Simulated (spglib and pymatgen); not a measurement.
## CeNiSnH₂ in P6₃/mmc

Space group P6₃/mmc (No. 194); a = 4.3696 Å, b = 4.3696 Å, c = 8.3640 Å, α = 90.00°, β = 90.00°, γ = 120.00°

```csv
atom,site,symmetry,x,y,z
Ce,2a,-3m.,0.0000,0.0000,0.0000
Ni,2c,-6m2,0.3333,0.6667,0.2500
Sn,2d,-6m2,0.6667,0.3333,0.2500
H,4f,3m.,0.3333,0.6667,0.0566
```

Q: Do the factor-group analysis of the Γ-point phonons.

A: Point group 6/mmm, 10 atoms in the primitive cell, 30 modes. Γ = A1g + 3B1g + E1g + 3E2g + 4A2u + 2B2u + 4E1u + 2E2u. Acoustic: A2u + E1u. IR active: 3A2u + 3E1u. Raman active: A1g + E1g + 3E2g. Silent: 3B1g + 2B2u + 2E2u. (Labels as in phonopy's character tables, standard setting.)

The structure is the DFT-relaxed one (GGA, GGA+U or r2SCAN) of Materials Project entry mp-542856. Analysis: spglib and pymatgen, 0.01 Å.
